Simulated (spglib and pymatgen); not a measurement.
This cell was written in a non-standard basis with a shifted origin.

```cif
data_Bi8Ho20Pd4
_chemical_formula_sum 'Bi8 Ho20 Pd4'
_space_group_name_H-M_alt 'P 1'
_space_group_IT_number 1
_cell_length_a 12.29774
_cell_length_b 14.68487
_cell_length_c 17.24933
_cell_angle_alpha 31.643
_cell_angle_beta 44.525
_cell_angle_gamma 33.129
loop_
_space_group_symop_operation_xyz
  'x, y, z'
loop_
_atom_site_label
_atom_site_type_symbol
_atom_site_fract_x
_atom_site_fract_y
_atom_site_fract_z
_atom_site_occupancy
Bi1 Bi 0.39005 0.10052 0.59328 1
Bi2 Bi 0.52589 0.46468 0.59328 1
Bi3 Bi 0.52589 0.98136 0.07660 1
Bi4 Bi 0.04341 0.10052 0.09328 1
Bi5 Bi 0.17925 0.98136 0.57660 1
Bi6 Bi 0.17925 0.46468 0.09328 1
Bi7 Bi 0.04341 0.61720 0.57660 1
Bi8 Bi 0.39005 0.61720 0.07660 1
Ho1 Ho 0.53909 0.77036 0.03420 1
Ho2 Ho 0.32534 0.75006 0.83494 1
Ho3 Ho 0.24358 0.33182 0.83494 1
Ho4 Ho 0.45684 0.92157 0.33494 1
Ho5 Ho 0.83140 0.45701 0.33494 1
Ho6 Ho 0.67285 0.77036 0.53420 1
Ho7 Ho 0.85120 0.92157 0.83494 1
Ho8 Ho 0.16354 0.62487 0.33494 1
Ho9 Ho 0.03021 0.91300 0.53420 1
Ho10 Ho 0.73790 0.62487 0.83494 1
Ho11 Ho 0.89645 0.91300 0.03420 1
Ho12 Ho 0.53909 0.16888 0.63568 1
Ho13 Ho 0.71810 0.16031 0.33494 1
Ho14 Ho 0.67285 0.16888 0.13568 1
Ho15 Ho 0.40576 0.45701 0.83494 1
Ho16 Ho 0.32572 0.75006 0.33494 1
Ho17 Ho 0.03021 0.31152 0.13568 1
Ho18 Ho 0.89645 0.31152 0.63568 1
Ho19 Ho 0.11246 0.16031 0.83494 1
Ho20 Ho 0.24396 0.33182 0.33494 1
Pd1 Pd 0.71123 0.37849 0.83494 1
Pd2 Pd 0.68297 0.37849 0.33494 1
Pd3 Pd 0.85807 0.70339 0.33494 1
Pd4 Pd 0.88633 0.70339 0.83494 1
```

Reduce this cell to its standard setting and name the space group.

Orthorhombic, point group mmm, Pearson symbol oP32; the primitive cell holds 32 atoms. Sites, in one of the equivalent choices of origin:

Space group Pnma (No. 62); a = 12.298 Å, b = 9.050 Å, c = 8.026 Å, α = β = γ = 90.00°

```csv
atom,site,symmetry,x,y,z
Ho,4c,.m.,0.2128,0.2500,0.8339
Ho,4c,.m.,0.0002,0.2500,0.5409
Ho,4c,.m.,0.3028,0.2500,0.3694
Ho,8d,1,0.0669,0.0507,0.1787
Bi,8d,1,0.3267,0.0083,0.0679
Pd,4c,.m.,0.0141,0.7500,0.0876
```

Structure: Materials Project mp-1196727, relaxed with DFT. (spglib and pymatgen; tolerance 0.01 Å.)
